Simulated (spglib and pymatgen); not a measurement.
Ti2SnC: a form to analyse

```cif
data_C2Sn2Ti4
_chemical_formula_sum 'Ti4 Sn2 C2'
_space_group_name_H-M_alt 'P63/mmc'
_space_group_IT_number 194
_space_group_name_Hall '-P 6c 2c'
_cell_length_a 3.17017
_cell_length_b 3.17017
_cell_length_c 13.69520
_cell_angle_alpha 90.000
_cell_angle_beta 90.000
_cell_angle_gamma 120.000
loop_
_atom_site_label
_atom_site_type_symbol
_atom_site_symmetry_multiplicity
_atom_site_Wyckoff_symbol
_atom_site_fract_x
_atom_site_fract_y
_atom_site_fract_z
_atom_site_occupancy
Ti1 Ti 4 f 0.33333 0.66667 0.08134 1
Sn1 Sn 2 d 0.66667 0.33333 0.25000 1
C1 C 2 a 0.00000 0.00000 0.00000 1
```

Question: Which lines does a powder of this crystal give with Co Kα radiation (λ = 1.79026 Å)?

Answer: Simulated powder pattern, Co Kα, λ = 1.79026 Å (kinematic, ideal powder, no thermal factors, no anomalous dispersion; the 30 strongest lines at most, above 1 %, up to 2θ = 90°):

```tsv
2θ (°)	I/Imax (%)	hkl
15.02	20	(0002)
30.31	10	(0004)
38.06	21	(1 0 -1 0)
38.84	17	(1 0 -1 1)
41.13	7.6	(1 0 -1 2)
44.72	100	(1 0 -1 3)
46.18	18	(0006)
49.41	1.8	(1 0 -1 4)
54.98	5.6	(1 0 -1 5)
61.33	15	(1 0 -1 6)
68.36	4.2	(1 0 -1 7)
68.77	19	(1 1 -2 0)
70.85	3.1	(1 1 -2 2)
76.97	4.6	(1 1 -2 4)
81.40	2.4	(2 0 -2 0)
81.89	2.3	(2 0 -2 1)
84.53	15	(1 0 -1 9)
85.83	15	(2 0 -2 3)
86.87	18	(1 1 -2 6)
```

Structure: Materials Project mp-3871, relaxed with DFT. (spglib and pymatgen; tolerance 0.01 Å.)
